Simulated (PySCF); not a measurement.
Gas-phase reaction: 2 SnH₄ + 3 Cl₂ ⇌ 2 SnHCl₃ + 6 H

Method: PySCF energies plus ideal-gas RRHO corrections (1 bar). † marks an energy on the PBE0/def2-TZVP geometry and frequencies. Open shells (unrestricted): H (multiplicity 2); the rest are closed-shell singlets. B3LYP is the form with VWN-RPA correlation. Sn: scalar-relativistic def2 core potential, no spin-orbit coupling. SnHCl₃: computed as isolated molecules; such fragments, hydroxides, amides, oligomers or adducts are transient or little studied in the gas. The harmonic model lacks anharmonicity and excited electronic states, which grow with temperature; levels with a mode under 35 cm⁻¹ are left out. Soft modes under 120 cm⁻¹ make the harmonic entropy rough for SnHCl₃.

ΔH° and ΔS° at 298 K: B3LYP/def2-TZVP† 372 kJ, 254 J/K; BLYP/def2-TZVP† 388 kJ, 254 J/K; HF/def2-TZVP† -37 kJ, 254 J/K; M06-2X/def2-TZVP† 226 kJ, 254 J/K; r2SCAN/def2-TZVP† 276 kJ, 254 J/K; LDA/def2-TZVP† 452 kJ, 254 J/K.

**Question.** With the heat capacities included, give log10 K (1 bar) at 500, 1000, 1200, 1400, 1800 K from B3LYP/def2-TZVP†, BLYP/def2-TZVP†, HF/def2-TZVP†, M06-2X/def2-TZVP†, r2SCAN/def2-TZVP†, LDA/def2-TZVP†.

**Answer.** 
```tsv
T (K)	B3LYP/def2-TZVP†	BLYP/def2-TZVP†	HF/def2-TZVP†	M06-2X/def2-TZVP†	r2SCAN/def2-TZVP†	LDA/def2-TZVP†
500	-25.0	-26.8	17.7	-9.8	-15.1	-33.4
1000	-4.1	-5.0	17.3	3.5	0.9	-8.3
1200	-0.4	-1.2	17.4	5.9	3.7	-3.9
1400	2.2	1.6	17.5	7.6	5.8	-0.8
1800	5.8	5.3	17.7	10.0	8.6	3.5
```
